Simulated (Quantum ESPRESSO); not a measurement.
# LiMnSe2: which magnetic order is lowest, part 3 of 3

Aim: find out which collinear order of LiMnSe2 costs least.

Quantum ESPRESSO 7.5; LDA with U = 3.2 eV on Mn d (ortho-atomic projectors); plane waves with GBRV 1.5 LDA potentials, no spin-orbit coupling.

So far, absolute magnetization (μB): step 2 (run 1 (ferro +)) 4.99.

## 6. The states side by side

An order is kept where moments of 0.15 μB or more survive with the typed signs; meshes match where a doubled cell samples the same k points as the first cell.

Orders:

```
                   start        final state  typed order kept  energy over the lowest (meV a seeded atom)  largest site moment (μB)  net moment (μB a cell of the first run)  mesh matched  CPU time (s)
                 ferro +      ferromagnetic               yes                                           0                     3.961                                     4.01           yes         115.1
antiferro q=(0,1/2,0) +-  antiferromagnetic               yes                                       110.7                     3.944                                        0           yes           636
    no spin polarisation       non-magnetic                 -                                        2892                         0                                        0           yes         72.13
```

## 7. The lowest state again, with its states saved

pw.in reads:

```
&CONTROL
  calculation = 'scf'
  prefix = 'pwscf'
  outdir = './tmp'
  pseudo_dir = './pseudo'
  disk_io = 'low'
/
&SYSTEM
  ibrav = 0
  celldm(1) = 8
  nat = 4
  ntyp = 3
  ecutwfc = 40
  ecutrho = 280
  nbnd = 29
  occupations = 'smearing'
  smearing = 'fd'
  degauss = 0.00367493
  nspin = 2
  starting_magnetization(1) = 0
  starting_magnetization(2) = 0.3
  starting_magnetization(3) = 0
/
&ELECTRONS
  conv_thr = 8d-09
  electron_maxstep = 150
  mixing_beta = 0.3
/
ATOMIC_SPECIES
Li      6.9400 li_lda_v1.4.uspp.F.UPF
Mn     54.9380 mn_lda_v1.5.uspp.F.UPF
Se     78.9710 se_lda_v1.uspp.F.UPF
CELL_PARAMETERS alat
   0.9433092554632    0.0000000000000    0.0000000000000
  -0.4716546277316    0.8169297788492    0.0000000000000
   0.0000000000000    0.0000000000000    1.5522189128257
ATOMIC_POSITIONS crystal
Li      0.0000000000    0.0000000000    0.8227000000
Mn      0.3333333300    0.6666666700    0.3416460000
Se      0.3333333300    0.6666666700    0.9905950000
Se      0.6666666700    0.3333333300    0.4932590000
K_POINTS automatic
6 6 6 0 0 0
HUBBARD {ortho-atomic}
U Mn-3d 3.2000
```

Started as:

```bash
OMP_NUM_THREADS=1 mpirun -n 2 pw.x -nk 2 -in pw.in > pw.out
```

Output:

```text
     [... lines left out ...]
Program PWSCF v.7.5 starts
     [... lines left out ...]
     number of atoms/cell      =            4
     [... lines left out ...]
     number of electrons       =        30.00
     number of Kohn-Sham states=           29
     kinetic-energy cutoff     =      40.0000  Ry
     charge density cutoff     =     280.0000  Ry
     scf convergence threshold =      8.0E-09
     [... lines left out ...]
      6 Sym. Ops. (no inversion) found
     [... lines left out ...]
     number of k points=    34  Fermi-Dirac smearing, width (Ry)=  0.0037
     [... lines left out ...]
     iteration # 14     ecut=    40.00 Ry     beta= 0.30
     [... lines left out ...]
     Magnetic moment per site  (integrated on atomic sphere of radius R)
     atom   1 (R=0.249)  charge=  2.3071  magn= -0.0035
     atom   2 (R=0.225)  charge= 12.7441  magn=  3.9608
     atom   3 (R=0.225)  charge=  3.2057  magn= -0.2014
     atom   4 (R=0.225)  charge=  3.2090  magn= -0.0891
     [... lines left out ...]
     Tr[ns(  2)] (up, down, total) =   4.84777  0.48121  5.32898
     [... lines left out ...]
     the Fermi energy is     4.2578 ev
!    total energy              =    -311.89065990 Ry
     estimated scf accuracy    <          2.2E-09 Ry
     smearing contrib. (-TS)   =      -0.00137273 Ry
     [... lines left out ...]
     total magnetization       =     4.01 Bohr mag/cell
     absolute magnetization    =     4.99 Bohr mag/cell
     convergence has been achieved in  14 iterations
```

It took 58 s on 2 MPI ranks of Arm Neoverse V1, shared host; peak memory 0.42 GiB.

This step gave:

- smearing term TS: 0.01868 eV
- magnetization: 4.01 μB
- absolute magnetization: 4.989 μB
- final state: ferromagnetic
- largest moment: 3.961 μB

## 8. Projections on atomic orbitals

projwfc.x projects the saved states on orthogonalised atomic orbitals of the pseudopotential files.

Output:

```text
[banner, memory and clock lines left out]
Program PROJWFC v.7.5 starts

     [... lines left out ...]
     IMPORTANT: XC functional enforced from input :
     Exchange-correlation= PZ
                           (   1   1   0   0   0   0   0)
     Any further DFT definition will be discarded
     Please, verify this is what you really want

     G-vector sticks info

     Check: negative core charge=   -0.000016

     negative rho (up, down):  0.000E+00 8.236E-05

     Gaussian broadening (read from input): ngauss,degauss=   0    0.010000

     Calling projwave ....

  Problem Sizes
  natomwfc =           26
  nbnd     =           29
  nkstot   =           68
  npwx     =         2635
  nkb      =           63

     Atomic states used for projection
     (read from pseudopotential files):

     state #   1: atom   1 (Li ), wfc  1 (l=0 m= 1)
     state #   2: atom   1 (Li ), wfc  2 (l=0 m= 1)
     state #   3: atom   1 (Li ), wfc  3 (l=1 m= 1)
     state #   4: atom   1 (Li ), wfc  3 (l=1 m= 2)
     state #   5: atom   1 (Li ), wfc  3 (l=1 m= 3)
     state #   6: atom   2 (Mn ), wfc  1 (l=0 m= 1)
     state #   7: atom   2 (Mn ), wfc  2 (l=1 m= 1)
     state #   8: atom   2 (Mn ), wfc  2 (l=1 m= 2)
     state #   9: atom   2 (Mn ), wfc  2 (l=1 m= 3)
     state #  10: atom   2 (Mn ), wfc  3 (l=0 m= 1)
     state #  11: atom   2 (Mn ), wfc  4 (l=2 m= 1)
     state #  12: atom   2 (Mn ), wfc  4 (l=2 m= 2)
     state #  13: atom   2 (Mn ), wfc  4 (l=2 m= 3)
     state #  14: atom   2 (Mn ), wfc  4 (l=2 m= 4)
     state #  15: atom   2 (Mn ), wfc  4 (l=2 m= 5)
     state #  16: atom   2 (Mn ), wfc  5 (l=1 m= 1)
     state #  17: atom   2 (Mn ), wfc  5 (l=1 m= 2)
     state #  18: atom   2 (Mn ), wfc  5 (l=1 m= 3)
     state #  19: atom   3 (Se ), wfc  1 (l=0 m= 1)
     state #  20: atom   3 (Se ), wfc  2 (l=1 m= 1)
     state #  21: atom   3 (Se ), wfc  2 (l=1 m= 2)
     state #  22: atom   3 (Se ), wfc  2 (l=1 m= 3)
     state #  23: atom   4 (Se ), wfc  1 (l=0 m= 1)
     state #  24: atom   4 (Se ), wfc  2 (l=1 m= 1)
     state #  25: atom   4 (Se ), wfc  2 (l=1 m= 2)
     state #  26: atom   4 (Se ), wfc  2 (l=1 m= 3)

 [... projections of the bands left out ...]

Lowdin Charges:

     Atom #   1: total charge =   3.2560, s =  2.3096, p =  0.9464, d =  0.0000,
                 spin up      =   1.6376, s =  1.1629,
                 spin up      =   1.6376, p =  0.4747, pz=  0.1409, px=  0.1669, py=  0.1669,
                 spin up      =   1.6376, d =  0.0000, dz2=  0.0000, dxz=  0.0000, dyz=  0.0000, dx2-y2=  0.0000, dxy=  0.0000,
                 spin down    =   1.6184, s =  1.1467,
                 spin down    =   1.6184, p =  0.4717, pz=  0.1378, px=  0.1669, py=  0.1669,
                 spin down    =   1.6184, d =  0.0000, dz2=  0.0000, dxz=  0.0000, dyz=  0.0000, dx2-y2=  0.0000, dxy=  0.0000,
                 polarization =   0.0192, s =  0.0162, p =  0.0030, d =  0.0000,
     Atom #   2: total charge =  15.1213, s =  2.5640, p =  7.2283, d =  5.3290,
                 spin up      =   9.8482, s =  1.3156,
                 spin up      =   9.8482, p =  3.6849, pz=  1.2459, px=  1.2195, py=  1.2195,
                 spin up      =   9.8482, d =  4.8478, dz2=  0.9492, dxz=  0.9710, dyz=  0.9710, dx2-y2=  0.9783, dxy=  0.9783,
                 spin down    =   5.2731, s =  1.2484,
                 spin down    =   5.2731, p =  3.5435, pz=  1.1889, px=  1.1773, py=  1.1773,
                 spin down    =   5.2731, d =  0.4812, dz2=  0.1528, dxz=  0.0952, dyz=  0.0952, dx2-y2=  0.0691, dxy=  0.0691,
                 polarization =   4.5751, s =  0.0671, p =  0.1414, d =  4.3666,
     Atom #   3: total charge =   5.7727, s =  1.5358, p =  4.2369, d =  0.0000,
                 spin up      =   2.6858, s =  0.7677,
                 spin up      =   2.6858, p =  1.9181, pz=  0.6514, px=  0.6334, py=  0.6334,
                 spin up      =   2.6858, d =  0.0000, dz2=  0.0000, dxz=  0.0000, dyz=  0.0000, dx2-y2=  0.0000, dxy=  0.0000,
                 spin down    =   3.0869, s =  0.7681,
                 spin down    =   3.0869, p =  2.3188, pz=  0.7307, px=  0.7941, py=  0.7941,
                 spin down    =   3.0869, d =  0.0000, dz2=  0.0000, dxz=  0.0000, dyz=  0.0000, dx2-y2=  0.0000, dxy=  0.0000,
                 polarization =  -0.4010, s = -0.0004, p = -0.4007, d =  0.0000,
     Atom #   4: total charge =   5.8111, s =  1.5694, p =  4.2417, d =  0.0000,
                 spin up      =   2.8106, s =  0.7900,
                 spin up      =   2.8106, p =  2.0206, pz=  0.6931, px=  0.6638, py=  0.6638,
                 spin up      =   2.8106, d =  0.0000, dz2=  0.0000, dxz=  0.0000, dyz=  0.0000, dx2-y2=  0.0000, dxy=  0.0000,
                 spin down    =   3.0005, s =  0.7794,
                 spin down    =   3.0005, p =  2.2211, pz=  0.7702, px=  0.7254, py=  0.7254,
                 spin down    =   3.0005, d =  0.0000, dz2=  0.0000, dxz=  0.0000, dyz=  0.0000, dx2-y2=  0.0000, dxy=  0.0000,
                 polarization =  -0.1899, s =  0.0105, p = -0.2005, d =  0.0000,
     Spilling Parameter:   0.0013
```

Wall time 1.9 s (2 MPI ranks); peak memory 0.12 GiB.

```
atom  moment in the sphere (μB)  Löwdin moment (μB)  Löwdin charge (e)
 Li1                     -0.004               0.019              3.256
 Mn2                      3.961               4.575             15.121
 Se3                     -0.201              -0.401              5.773
 Se4                     -0.089              -0.190              5.811
```

## 9. Occupations of the corrected shells in the lowest state

Occupations of the Hubbard shells:

```
block  type  shell  spin  electrons             occupation numbers
    2    Mn     3d    up      4.848  0.949 0.959 0.959 0.991 0.991
    2    Mn     3d  down     0.4812  0.046 0.046 0.118 0.118 0.153
```

## 10. What came out

| Quantity | Value |
| --- | --- |
| lowest state found | ferromagnetic (from ferro +) |
| largest site moment | 3.96 μB |
| next state with moments | antiferromagnetic, 111 meV a seeded atom higher |
| state without moments (under the same U) | 2892 meV a seeded atom higher |

Under a U the spinless run pays the Hubbard penalty of a partly filled shell, so its energy overstates what forming the moments gains. The largest moment reads 3.96 μB in the sphere and 4.58 μB by Löwdin projection; a site moment hangs on how space is shared out. This is the lowest of 3 collinear or spinless starts, no proof of the ground state.

[Logs and program files are shortened in this print: banners, set-up blocks, solver, clock and traceback lines can be left out without a mark of their own.]

[Logs are printed without paths, hosts, clocks, repeated set-up lines and the standing remarks that a program may print on its own settings, such as how far it seeks lower states.]

[Hosts, paths, dates, database ids (printed as entryN), source tags and the programs' standing remarks are cut or masked in the printed files.]

[Where a cell is said to come from a database of computed structures, the database is the Materials Project.]
